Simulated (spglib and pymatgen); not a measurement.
Simulated powder pattern, Cu Kα1, λ = 1.54056 Å (kinematic, ideal powder, no thermal factors, no anomalous dispersion; the 14 strongest lines at most, above 1 %, up to 2θ = 90°):

| 2θ (°) | I/Imax (%) |
|---|---|
| 15.55 | 32 |
| 22.05 | 100 |
| 31.39 | 58 |
| 35.21 | 16 |
| 38.70 | 47 |
| 44.98 | 40 |
| 47.88 | 8.3 |
| 50.64 | 24 |
| 55.88 | 14 |
| 60.81 | 27 |
| 70.04 | 13 |
| 74.44 | 17 |
| 83.00 | 13 |
| 87.21 | 15 |

### Question
Pick the candidate that matches the pattern.
A. Rb2TlSbCl6, Fm-3m (No. 225), a = b = c = 11.3901 Å, α = β = γ = 90.00°
B. Rb2AgSbCl6, Fm-3m (No. 225), a = b = c = 10.7598 Å, α = β = γ = 90.00°
C. Rb2CuSbCl6, Fm-3m (No. 225), a = b = c = 10.4140 Å, α = β = γ = 90.00°
D. Rb2NaSbCl6, Fm-3m (No. 225), a = b = c = 10.8480 Å, α = β = γ = 90.00°

### Answer
A, Rb2TlSbCl6, Fm-3m (No. 225), a = b = c = 11.3901 Å, α = β = γ = 90.00°

Other candidates: Rb2NaSbCl6, DFT-relaxed, Materials Project mp-989545; Rb2AgSbCl6, DFT-relaxed, Materials Project mp-1110803; Rb2CuSbCl6, DFT-relaxed, Materials Project mp-1110686.

The structure is the DFT-relaxed one (GGA, GGA+U or r2SCAN) of Materials Project entry mp-1114002. (spglib and pymatgen; tolerance 0.01 Å.)
